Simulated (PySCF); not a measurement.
Gas-phase reaction: 2 BH2Cl + BCl2 ⇌ 2 BHCl2 + BH2

Method: PySCF energies plus ideal-gas RRHO corrections (1 bar). † marks an energy on the PBE0/def2-TZVP geometry and frequencies; other levels use their own. MP2 and CCSD(T) freeze the core. Open shells (unrestricted): BCl2 (multiplicity 2), BH2 (multiplicity 2); the rest are closed-shell singlets. BH2Cl: computed as isolated molecules; such fragments, hydroxides, amides, oligomers or adducts are transient or little studied in the gas. MP2 isn't extrapolated to the basis-set limit. CCSD(T) isn't extrapolated to the basis-set limit.

```tsv
level	ΔH°(298 K), kJ
CCSD(T)/def2-SVP†	9
MP2/def2-SVP†	…
PBE/def2-SVP	…
PBE0/def2-QZVP†	16
PBE0/def2-TZVP	15
LDA/def2-TZVP†	…
ωB97M-V/def2-TZVP†	10
```

**Question.** Some entries are withheld; supply them.

**Answer.** 
- MP2/def2-SVP†, ΔH°(298 K), kJ: 3
- PBE/def2-SVP, ΔH°(298 K), kJ: 14
- LDA/def2-TZVP†, ΔH°(298 K), kJ: 19
